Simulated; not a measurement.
**A single-molecule junction: pyrrole with thiolate ends, between Au atomic chains**

Wanted: the relaxed junction, T(E), conductance and thermopower.

Program: an electronic-structure code. Level of theory: DFT PBE, plane waves, PAW; relaxation of a junction, electrodes held but for their tips, in the first sound run; inputs show where later runs differ. Results are calculated unless marked as measured.

**1. The structure**

The cell holds 22 atoms: 12 Au, 2 S, 4 C, 1 N and 3 H. Cell: a = 10.490 Å, b = 7.000 Å, c = 36.542 Å, α = 90.0°, β = 90.0°, γ = 90.0°. Electrodes: Au atomic chain; the apex atoms were set 7.942 Å apart; the free molecule is Sc1ccc(S)[nH]1. Regions: lower lead, 6 atoms (6 Au); bridge, 10 atoms (2 S, 4 C, 1 N and 3 H); upper lead, 6 atoms (6 Au). Vacuum lies along a and b. The structure is stacked along c, and the current runs across the ab planes.

**2. Relaxing the junction**

The bridge and the electrodes' tips relax, while 8 atoms stay at the lead's spacing, so that the ends still repeat as a lead. A lower cutoff serves here, since only the geometry is wanted.

File input.yaml:

```yaml
crystal:
  lattice:
    - [10.49, 0.0, 0.0]
    - [0.0, 7.0, 0.0]
    - [0.0, 0.0, 36.5421986811]
  atoms:
    - { symbol: Au, position: [0.595129799, 0.500001131, 0.0] }
    - { symbol: Au, position: [0.595129799, 0.500001131, 0.071150617] }
    - { symbol: Au, position: [0.595129799, 0.500001131, 0.142301235] }
    - { symbol: Au, position: [0.595129799, 0.500001131, 0.213451852] }
    - { symbol: Au, position: [0.595129799, 0.500001131, 0.28460247] }
    - { symbol: Au, position: [0.595129799, 0.500001131, 0.355753087] }
    - { symbol: S, position: [0.411326199, 0.500000218, 0.391339753] }
    - { symbol: C, position: [0.481904786, 0.499999787, 0.433996166] }
    - { symbol: C, position: [0.607286098, 0.499999695, 0.444973665] }
    - { symbol: C, position: [0.607286123, 0.499999522, 0.483875636] }
    - { symbol: C, position: [0.481904831, 0.499999456, 0.494853155] }
    - { symbol: "N", position: [0.406217336, 0.49999941, 0.464424667] }
    - { symbol: S, position: [0.411326285, 0.499998869, 0.537509593] }
    - { symbol: H, position: [0.690055337, 0.499999649, 0.427304288] }
    - { symbol: H, position: [0.690055369, 0.499999397, 0.501545005] }
    - { symbol: H, position: [0.309944631, 0.499999618, 0.464424669] }
    - { symbol: Au, position: [0.595129799, 0.500001131, 0.573096295] }
    - { symbol: Au, position: [0.595129799, 0.500001131, 0.644246913] }
    - { symbol: Au, position: [0.595129799, 0.500001131, 0.71539753] }
    - { symbol: Au, position: [0.595129799, 0.500001131, 0.786548148] }
    - { symbol: Au, position: [0.595129799, 0.500001131, 0.857698765] }
    - { symbol: Au, position: [0.595129799, 0.500001131, 0.928849383] }
kpoints:
  mp_grid: { grid: [1, 1, 1] }
scf:
  occupations: { method: fermi_dirac, width: 0.1 }
hamiltonian:
  xc: pbe
relax:
  constraints: [{ sites: [0, 1, 2, 3, 18, 19, 20, 21] }]
  f_tol: 0.07
  max_steps: 30
basis:
  ecutwfc: "340 eV"
```

The run is started by

```
$ dft run input.yaml --threads 8 --pin off --max-ram 16384MiB --backend cpu --events-out ev --progress --plain --runs-dir out
```

Numbers of over 12 decimals in the logs are rounded to 6 here.

Log:

```text
Warning: the atoms were moved onto the symmetric positions of the space group found under crystal.symmetry.tolerance 1.0e-5 (fractional; no operation is sought that the atoms, as they stand in a round, miss by more than twice it, and no atom is moved by as much as it), and the run uses the moved positions. Before a round's move an operation carried an atom to 2.17e-5 Å from where it should land, the largest such dist [...]
Warning: basis.ecutwfc = 340 eV is below the records' recommended 420 eV, and the density's cutoff is lower with it unless basis.ecutrho_ratio is high enough to keep the records' density cutoff: compare with a run at a higher cutoff
Engine: dft, x86_64-unknown-linux-gnu
Pseudopotentials: kind: paw
Pseudopotential: Au, paw, valence charge 19, recommended cutoff 420 eV (normal), Au.paw
Pseudopotential: S, paw, valence charge 6, recommended cutoff 420 eV (normal), S.paw
Pseudopotential: C, paw, valence charge 4, recommended cutoff 420 eV (normal), C.paw
Pseudopotential: N, paw, valence charge 5, recommended cutoff 420 eV (normal), N.paw
Pseudopotential: H, paw, valence charge 1, recommended cutoff 420 eV (normal), H.paw
Functional definition: PBE
  parameter kappa = 0.804
  parameter beta = 0.066725
  exchange = pbe_x(kappa = kappa, mu = beta*pi^2/3)
  correlation = pbe_c(beta = beta)
Crystal: 22 atoms, lattice volume = 2683.294 Å³
Basis set: ecut = 340 eV, 38195 PW (Γ), exchange–correlation on 128×90×450 points (8 copies of the dense FFT grid, shifted against one another)
Bands: 159, of which v1, the nominal top of the filled ones, is band 132 counted from 1 (131 counted from 0)
Symmetry: 4 space group operations
Space group: Pmm2 (ITA 25), of the structure as read, at distance tolerance 1.4e-4 Å
k-points: 1
Non-local potential: Au, projectors of the file, l = 0: 3, l = 1: 2, l = 2: 2, l = 3: 1
Non-local potential: S, projectors of the file, l = 0: 2, l = 1: 2, l = 2: 2
Non-local potential: C, projectors of the file, l = 0: 2, l = 1: 2, l = 2: 1
Non-local potential: N, projectors of the file, l = 0: 2, l = 1: 2, l = 2: 1
Non-local potential: H, projectors of the file, l = 0: 2, l = 1: 1
PAW form: soft (Blöchl's): semilocal exchange-correlation on the pseudo side does not see the compensation charge
PAW one-centre angular grid: Au, 590 points (default); XC on 64 Gauss nodes
PAW one-centre angular grid: S, 110 points (default); XC on 64 Gauss nodes
PAW one-centre angular grid: C, 110 points (default); XC on 64 Gauss nodes
PAW one-centre angular grid: N, 110 points (default); XC on 64 Gauss nodes
PAW one-centre angular grid: H, 110 points (default); XC on 64 Gauss nodes
Initial density: superposition of atomic densities (neutral atoms: chi_scale 0, normalization atom), corrected by the library's trained network
Initial wavefunctions: pseudopotential atomic-orbital guess
Functional: x = pbe(κ = 0.804, μ = 0.219515), c = pbe(β = 0.066725)
SCF iter   1: F=—  HF=-161014.309198 eV  |F-HF|=—  |Δ(HF+E_count)|=         —  Δρ=6.90e-3  dr2=1.86e1  ethr=1.77e-3  ⟨swp⟩=9.0  Hψ=765  notcnv=0  defer=3
preconditioner: auto → LDOS  [insulator: Δε(μ)=0.416 eV  Ē_g=7.065 eV  σ=0.100 eV  W_gap=0.78  n_scr=274 (ndim 8)  ℏωp=9.2 eV  f_vac=0.752  D(μ)=4.41/eV (n_scr^D=6)  ε∞_Penn≈2.7  β→1.0]
SCF iter   2: F=—  HF=-161017.889982 eV  |F-HF|=—  |Δ(HF+E_count)|=    3.58e0  Δρ=1.75e-2  dr2=6.43e1  ethr=1.77e-3  ⟨swp⟩=4.0  Hψ=281  notcnv=0  defer=18  recentre
SCF iter   3: F=—  HF=-161013.373393 eV  |F-HF|=—  |Δ(HF+E_count)|=    4.52e0  Δρ=3.41e-3  dr2=1.83e0  ethr=1.77e-3  ⟨swp⟩=4.0  Hψ=288  notcnv=0  defer=13
SCF iter   4: F=—  HF=-161013.288116 eV  |F-HF|=—  |Δ(HF+E_count)|=   8.53e-2  Δρ=1.37e-3  dr2=1.93e-1  ethr=6.94e-4  ⟨swp⟩=2.0  Hψ=184  notcnv=0  defer=13
SCF iter   5: F=—  HF=-161013.288401 eV  |F-HF|=—  |Δ(HF+E_count)|=   2.85e-4  Δρ=1.44e-3  dr2=3.62e-1  ethr=7.32e-5  ⟨swp⟩=2.0  Hψ=191  notcnv=0  defer=13
SCF iter   6: F=—  HF=-161013.278477 eV  |F-HF|=—  |Δ(HF+E_count)|=   9.92e-3  Δρ=7.89e-4  dr2=1.60e-1  ethr=7.32e-5  ⟨swp⟩=2.0  Hψ=151  notcnv=0  defer=13
SCF iter   7: F=—  HF=-161013.277205 eV  |F-HF|=—  |Δ(HF+E_count)|=   1.27e-3  Δρ=4.99e-4  dr2=7.15e-2  ethr=6.08e-5  ⟨swp⟩=1.0  Hψ=146  notcnv=0  defer=13
SCF iter   8: F=—  HF=-161013.276697 eV  |F-HF|=—  |Δ(HF+E_count)|=   5.08e-4  Δρ=1.89e-4  dr2=4.18e-3  ethr=2.71e-5  ⟨swp⟩=2.0  Hψ=163  notcnv=0  defer=13
SCF iter   9: F=—  HF=-161013.276519 eV  |F-HF|=—  |Δ(HF+E_count)|=   1.78e-4  Δρ=6.92e-5  dr2=4.43e-4  ethr=1.58e-6  ⟨swp⟩=2.0  Hψ=188  notcnv=0  defer=13
SCF iter  10: F=-161013.276548 eV  HF=-161013.276585 eV  |F-HF|=3.60e-5  |Δ(HF+E_count)|=   6.59e-5  Δρ=3.11e-5  dr2=7.37e-5  ethr=3.79e-8  ⟨swp⟩=3.0  Hψ=591  notcnv=0
SCF 1 converged in 10 iterations: F = -161013.276548 eV  dr2 = 7.37e-5
  greatest PAW one-centre occupation: 1.001 electrons in one spin orbital (limit 2), on the Au atom at site 16 (counted from 0), in its partial waves of l = 0
relax step   1: F+E_penalty+E_count = -161013.27654849 eV  Δ(F+E_penalty+E_count) = +0.000e0 eV  max|allowed force component| = 1.661e0 eV/Å  Δτ_max = 0.0000 Å  (10 SCF iters, dr2 threshold 1.00e-4 eV, accepted)
Initial density: handed on by an earlier stage of this run
Initial wavefunctions: those handed on with the density
iter 1 solved again at ethr=4.76e-4 eV; its pass at ethr=3.10e-3 eV (dr2=1.26e0 eV) is discarded
SCF iter   1: F=—  HF=-161013.601565 eV  |F-HF|=—  |Δ(HF+E_count)|=         —  Δρ=3.79e-3  dr2=8.54e-1  ethr=4.76e-4  ⟨swp⟩=1.0  Hψ=531  notcnv=0  defer=13
preconditioner: auto → LDOS  [insulator: Δε(μ)=0.241 eV  Ē_g=6.942 eV  σ=0.100 eV  W_gap=0.53  n_scr=274 (ndim 8)  ℏωp=9.2 eV  f_vac=0.755  D(μ)=14.55/eV (n_scr^D=38)  ε∞_Penn≈2.8  β→1.0]
SCF iter   2: F=—  HF=-161013.586812 eV  |F-HF|=—  |Δ(HF+E_count)|=   1.48e-2  Δρ=2.16e-3  dr2=2.78e-1  ethr=3.24e-4  ⟨swp⟩=2.0  Hψ=280  notcnv=0  defer=13
SCF iter   3: F=—  HF=-161013.532452 eV  |F-HF|=—  |Δ(HF+E_count)|=   5.44e-2  Δρ=8.10e-4  dr2=5.28e-2  ethr=1.05e-4  ⟨swp⟩=2.0  Hψ=276  notcnv=0  defer=13
SCF iter   4: F=—  HF=-161013.525881 eV  |F-HF|=—  |Δ(HF+E_count)|=   6.57e-3  Δρ=2.57e-4  dr2=3.43e-3  ethr=2.00e-5  ⟨swp⟩=2.0  Hψ=232  notcnv=0  defer=13
SCF iter   5: F=—  HF=-161013.525668 eV  |F-HF|=—  |Δ(HF+E_count)|=   2.13e-4  Δρ=1.22e-4  dr2=8.93e-4  ethr=1.30e-6  ⟨swp⟩=2.0  Hψ=228  notcnv=0  defer=13
SCF iter   6: F=—  HF=-161013.525850 eV  |F-HF|=—  |Δ(HF+E_count)|=   1.82e-4  Δρ=8.64e-5  dr2=4.74e-4  ethr=3.38e-7  ⟨swp⟩=2.0  Hψ=231  notcnv=0  defer=13
[...]
relax step   5: F+E_penalty+E_count = -161013.93753347 eV  Δ(F+E_penalty+E_count) = -1.265e-1 eV  max|allowed force component| = 2.234e-1 eV/Å  Δτ_max = 0.1956 Å  (8 SCF iters, dr2 threshold 1.14e-5 eV, accepted)
relax step   6: F+E_penalty+E_count = -161014.07238652 eV  Δ(F+E_penalty+E_count) = -1.349e-1 eV  max|allowed force component| = 2.134e-1 eV/Å  Δτ_max = 0.2000 Å  (8 SCF iters, dr2 threshold 1.53e-5 eV, accepted)
relax step   7: F+E_penalty+E_count = -161014.21099055 eV  Δ(F+E_penalty+E_count) = -1.386e-1 eV  max|allowed force component| = 1.873e-1 eV/Å  Δτ_max = 0.1968 Å  (7 SCF iters, dr2 threshold 3.82e-5 eV, accepted)
relax step   8: F+E_penalty+E_count = -161014.34175098 eV  Δ(F+E_penalty+E_count) = -1.308e-1 eV  max|allowed force component| = 1.716e-1 eV/Å  Δτ_max = 0.1938 Å  (8 SCF iters, dr2 threshold 2.70e-5 eV, accepted)
relax step   9: F+E_penalty+E_count = -161014.44403174 eV  Δ(F+E_penalty+E_count) = -1.023e-1 eV  max|allowed force component| = 1.375e-1 eV/Å  Δτ_max = 0.1949 Å  (8 SCF iters, dr2 threshold 2.27e-5 eV, accepted)
relax step  10: F+E_penalty+E_count = -161014.50695177 eV  Δ(F+E_penalty+E_count) = -6.292e-2 eV  max|allowed force component| = 1.879e-1 eV/Å  Δτ_max = 0.2000 Å  (8 SCF iters, dr2 threshold 1.21e-5 eV, accepted)
relax step  11: F+E_penalty+E_count = -161014.54710908 eV  Δ(F+E_penalty+E_count) = -4.016e-2 eV  max|allowed force component| = 8.578e-2 eV/Å  Δτ_max = 0.1930 Å  (7 SCF iters, dr2 threshold 2.27e-5 eV, accepted)
relax step  12: F+E_penalty+E_count = -161014.57330922 eV  Δ(F+E_penalty+E_count) = -2.620e-2 eV  max|allowed force component| = 7.829e-2 eV/Å  Δτ_max = 0.1928 Å  (12 SCF iters, accepted)
relax step  13: F+E_penalty+E_count = -161014.59347703 eV  Δ(F+E_penalty+E_count) = -2.017e-2 eV  max|allowed force component| = 9.654e-2 eV/Å  Δτ_max = 0.1948 Å  (12 SCF iters, accepted)
relax step  14: F+E_penalty+E_count = -161014.60761285 eV  Δ(F+E_penalty+E_count) = -1.414e-2 eV  max|allowed force component| = 7.278e-2 eV/Å  Δτ_max = 0.1944 Å  (9 SCF iters, dr2 threshold 7.76e-6 eV, accepted)
SCF iter   1: F=—  HF=-161014.694396 eV  |F-HF|=—  |Δ(HF+E_count)|=         —  Δρ=6.78e-3  dr2=5.66e-1  ethr=2.16e-3  ⟨swp⟩=4.0  Hψ=434  notcnv=0  defer=7
preconditioner: auto → LDOS  [insulator: Δε(μ)=0.225 eV  Ē_g=6.965 eV  σ=0.100 eV  W_gap=0.50  n_scr=274 (ndim 8)  ℏωp=9.2 eV  f_vac=0.753  D(μ)=14.59/eV (n_scr^D=38)  ε∞_Penn≈2.8  β→1.0]
SCF iter   2: F=—  HF=-161014.630482 eV  |F-HF|=—  |Δ(HF+E_count)|=   6.39e-2  Δρ=1.46e-3  dr2=6.13e-2  ethr=2.14e-4  ⟨swp⟩=3.0  Hψ=284  notcnv=0  defer=16
SCF iter   3: F=—  HF=-161014.613325 eV  |F-HF|=—  |Δ(HF+E_count)|=   1.72e-2  Δρ=4.85e-4  dr2=1.29e-2  ethr=2.32e-5  ⟨swp⟩=3.0  Hψ=278  notcnv=0  defer=16
SCF iter   4: F=—  HF=-161014.610955 eV  |F-HF|=—  |Δ(HF+E_count)|=   2.37e-3  Δρ=2.20e-4  dr2=1.84e-3  ethr=4.89e-6  ⟨swp⟩=2.0  Hψ=260  notcnv=0  defer=16
SCF iter   5: F=—  HF=-161014.610870 eV  |F-HF|=—  |Δ(HF+E_count)|=   8.52e-5  Δρ=1.15e-4  dr2=5.12e-4  ethr=6.97e-7  ⟨swp⟩=2.0  Hψ=226  notcnv=0  defer=16
SCF iter   6: F=—  HF=-161014.611098 eV  |F-HF|=—  |Δ(HF+E_count)|=   2.28e-4  Δρ=6.44e-5  dr2=1.61e-4  ethr=1.94e-7  ⟨swp⟩=2.0  Hψ=225  notcnv=0  defer=16
SCF iter   7: F=—  HF=-161014.611024 eV  |F-HF|=—  |Δ(HF+E_count)|=   7.43e-5  Δρ=1.89e-5  dr2=1.69e-5  ethr=6.09e-8  ⟨swp⟩=2.0  Hψ=226  notcnv=0  defer=16
SCF iter   8: F=—  HF=-161014.611789 eV  |F-HF|=—  |Δ(HF+E_count)|=   7.65e-4  Δρ=7.74e-6  dr2=3.95e-6  ethr=6.41e-9  ⟨swp⟩=2.0  Hψ=243  notcnv=0  defer=15
SCF iter   9: F=—  HF=-161014.611788 eV  |F-HF|=—  |Δ(HF+E_count)|=   5.24e-7  Δρ=4.68e-6  dr2=1.12e-6  ethr=1.50e-9  ⟨swp⟩=2.0  Hψ=220  notcnv=0  defer=15
SCF iter  10: F=—  HF=-161014.611788 eV  |F-HF|=—  |Δ(HF+E_count)|=   2.63e-7  Δρ=2.14e-6  dr2=2.21e-7  ethr=4.24e-10  ⟨swp⟩=2.0  Hψ=226  notcnv=0  defer=15
SCF iter  11: F=-161014.611788 eV  HF=-161014.611788 eV  |F-HF|=4.80e-9  |Δ(HF+E_count)|=   1.28e-7  Δρ=9.08e-7  dr2=4.93e-8  ethr=3.79e-11  ⟨swp⟩=5.0  Hψ=511  notcnv=0
SCF 15 converged in 11 iterations: F = -161014.611788 eV  dr2 = 4.93e-8
relax step  15: F+E_penalty+E_count = -161014.61178847 eV  Δ(F+E_penalty+E_count) = -4.176e-3 eV  max|allowed force component| = 2.006e-2 eV/Å  Δτ_max = 0.1387 Å  (11 SCF iters, accepted)
SCF converged after 11 iterations
Free energy (F): -161014.611788 eV
Harris-Foulkes:  -161014.611788 eV  (|F-HF|=4.80e-9)
Internal energy: -161014.133701 eV  (E = F + TS)
E sigma→0 (E₀):  -161014.372745 eV
Entropy (-TS):   -0.478087 eV (-21.731 meV/atom)
Fermi energy:    -3.502487 eV
--- Per-component energies (eV) ---
  E_band       = -7885.934073
  E_kinetic    = 8014.289299
  E_local      = -81645.335894  (includes V_loc(G=0)·N_el)
  E_nonlocal   = 1108.122304
  E_hartree    = 36422.404415
  E_xc         = -3183.443318
  E_vxc        = -3787.411481  (∫ρ·V_xc dr)
  E_paw        = -118217.739767  (= ΣΔE_a)
  E_vpaw       = -4420.450923  (= ΣTr[D̂ρ^β])
  E_aug_tail   = 0.038342  (compensation charges beyond the density's cutoff)
  E_ewald      = -3512.469083
  E_smearing   = -0.478087  (= −TS)
  E_closure    = 0.000000  (closes the sum)
  Σ components = -161014.611788   (vs F -161014.611788, Δ=0.00e0)
--- Forces (eV/Å), atoms counted from 1 ---
  atom   1  Au     0.01496491    -0.00000000     0.07407685
  atom   2  Au     0.04713102     0.00000000    -0.11547170
  atom   3  Au    -0.14981968     0.00000000     0.22880006
  atom   4  Au     0.09164507     0.00000000    -0.06050573
  atom   5  Au    -0.00580973     0.00000000     0.02006093
  atom   6  Au    -0.00451334     0.00000000    -0.00737040
  atom   7  S      0.01620628     0.00000000     0.00438187
  atom   8  C     -0.01576854    -0.00000000    -0.00334608
  atom   9  C      0.01407538    -0.00000000     0.00192513
  atom  10  C      0.01407538    -0.00000000    -0.00192513
  atom  11  C     -0.01576854     0.00000000     0.00334608
  atom  12  N     -0.00303512     0.00000000     0.00000000
  atom  13  S      0.01620628     0.00000000    -0.00438187
  atom  14  H     -0.00885965     0.00000000    -0.01069024
  atom  15  H     -0.00885965    -0.00000000     0.01069024
  atom  16  H      0.00461706     0.00000000     0.00000000
  atom  17  Au    -0.00451334     0.00000000     0.00737040
  atom  18  Au    -0.00580973     0.00000000    -0.02006093
  atom  19  Au     0.09164507     0.00000000     0.06050573
  atom  20  Au    -0.14981968     0.00000000    -0.22880006
  atom  21  Au     0.04713102     0.00000000     0.11547170
  atom  22  Au     0.01496491     0.00000000    -0.07407685
  max |Σ_I F_I| component: 8.54e-5 eV/Å
--- Relaxed structure (15 steps of the walk, 15 accepted, 0 SCFs on fresh bases) ---
  F+E_penalty+E_count = -161014.61178847 eV   max|allowed force component| = 2.006e-2 eV/Å
  atoms:
    - { symbol: Au, position: [0.595129799, 0.5, -1.4590909079444231e-8] }
    - { symbol: Au, position: [0.595129799, 0.5, 0.071151] }
    - { symbol: Au, position: [0.595129799, 0.5, 0.142301] }
    - { symbol: Au, position: [0.595129799, 0.5, 0.213452] }
    - { symbol: Au, position: [0.435957, 0.5, 0.267799] }
    - { symbol: Au, position: [0.429993, 0.5, 0.338029] }
    - { symbol: S, position: [0.319493, 0.5, 0.391888] }
    - { symbol: C, position: [0.393979, 0.5, 0.433146] }
    - { symbol: C, position: [0.523664, 0.5, 0.445500] }
    - { symbol: C, position: [0.523664, 0.5, 0.483350] }
    - { symbol: C, position: [0.393979, 0.5, 0.495703] }
    - { symbol: N, position: [0.319862, 0.5, 0.464425] }
    - { symbol: S, position: [0.319493, 0.5, 0.536961] }
    - { symbol: H, position: [0.605607, 0.5, 0.427331] }
    - { symbol: H, position: [0.605607, 0.5, 0.501518] }
    - { symbol: H, position: [0.223038, 0.5, 0.464425] }
    - { symbol: Au, position: [0.429993, 0.5, 0.590820] }
    - { symbol: Au, position: [0.435957, 0.5, 0.661050] }
    - { symbol: Au, position: [0.595129799, 0.5, 0.715398] }
    - { symbol: Au, position: [0.595129799, 0.5, 0.786548] }
    - { symbol: Au, position: [0.595129799, 0.5, 0.857699] }
    - { symbol: Au, position: [0.595129799, 0.5, 0.928849] }
```

Run time: 40 s. Hardware: 8 threads of Intel Xeon Platinum 8488C (Sapphire Rapids), shared host; peak memory 1.6 GiB; 4.3 min of CPU time.

Step by step:

| step | energy less that of the first step (eV) | largest force component (eV/Å) |
| --- | --- | --- |
| 1 | 0.0000 | 1.6614 |
| 2 | -0.2493 | 1.0044 |
| 3 | -0.4105 | 0.4402 |
| 4 | -0.5345 | 0.2438 |
| 5 | -0.6610 | 0.2234 |
| 6 | -0.7958 | 0.2134 |
| 7 | -0.9344 | 0.1873 |
| 8 | -1.0652 | 0.1716 |
| 9 | -1.1675 | 0.1375 |
| 10 | -1.2304 | 0.1879 |
| 11 | -1.2706 | 0.0858 |
| 12 | -1.2968 | 0.0783 |
| 13 | -1.3169 | 0.0965 |
| 14 | -1.3311 | 0.0728 |
| 15 | -1.3352 | 0.0201 |

The run keeps the 4 symmetry operations that it works with, so distortions that break them were not tested.

The atoms that moved most (Å):

| atom | dx | dy | dz | length |
| --- | --- | --- | --- | --- |
| Au6 | -1.732 | 0.000 | -0.648 | 1.849 |
| Au17 | -1.732 | 0.000 | 0.648 | 1.849 |
| Au5 | -1.670 | 0.000 | -0.614 | 1.779 |
| Au18 | -1.670 | 0.000 | 0.614 | 1.779 |
| S13 | -0.963 | 0.000 | -0.020 | 0.964 |
| S7 | -0.963 | 0.000 | 0.020 | 0.964 |
| C11 | -0.922 | 0.000 | 0.031 | 0.923 |
| C8 | -0.922 | 0.000 | -0.031 | 0.923 |

Final coordinates:

```cif
data_structure
_symmetry_space_group_name_H-M 'P 1'
_symmetry_Int_Tables_number 1
_cell_length_a 10.4900
_cell_length_b 7.0000
_cell_length_c 36.5422
_cell_angle_alpha 90.000
_cell_angle_beta 90.000
_cell_angle_gamma 90.000
_cell_volume 2683.29
loop_
_atom_site_label
_atom_site_type_symbol
_atom_site_fract_x
_atom_site_fract_y
_atom_site_fract_z
_atom_site_occupancy
Au1 Au 0.59513 0.50000 0.00000 1
Au2 Au 0.59513 0.50000 0.07115 1
Au3 Au 0.59513 0.50000 0.14230 1
Au4 Au 0.59513 0.50000 0.21345 1
Au5 Au 0.43596 0.50000 0.26780 1
Au6 Au 0.42999 0.50000 0.33803 1
S7 S 0.31949 0.50000 0.39189 1
C8 C 0.39398 0.50000 0.43315 1
C9 C 0.52366 0.50000 0.44550 1
C10 C 0.52366 0.50000 0.48335 1
C11 C 0.39398 0.50000 0.49570 1
N12 N 0.31986 0.50000 0.46442 1
S13 S 0.31949 0.50000 0.53696 1
H14 H 0.60561 0.50000 0.42733 1
H15 H 0.60561 0.50000 0.50152 1
H16 H 0.22304 0.50000 0.46442 1
Au17 Au 0.42999 0.50000 0.59082 1
Au18 Au 0.43596 0.50000 0.66105 1
Au19 Au 0.59513 0.50000 0.71540 1
Au20 Au 0.59513 0.50000 0.78655 1
Au21 Au 0.59513 0.50000 0.85770 1
Au22 Au 0.59513 0.50000 0.92885 1
```

Numbers from this step:

```yaml
energy_at_zero_smearing: -161014.3727 eV
```

The largest force component on a free atom ends at 0.020 eV/Å, under the limit of 0.07. The apex atoms end 9.24 Å apart, and their nearest bridge atoms lie at 2.28 Å (Au–S) and 2.28 Å (Au–S).

(Part 1 of 3 ends here.)

[Logs are printed without paths, hosts, clocks, repeated set-up lines and the standing remarks that a program may print on its own settings, such as how far it seeks lower states.]

[Hosts, paths, dates, database ids (printed as entryN), source tags and the programs' standing remarks are cut or masked in the printed files.]
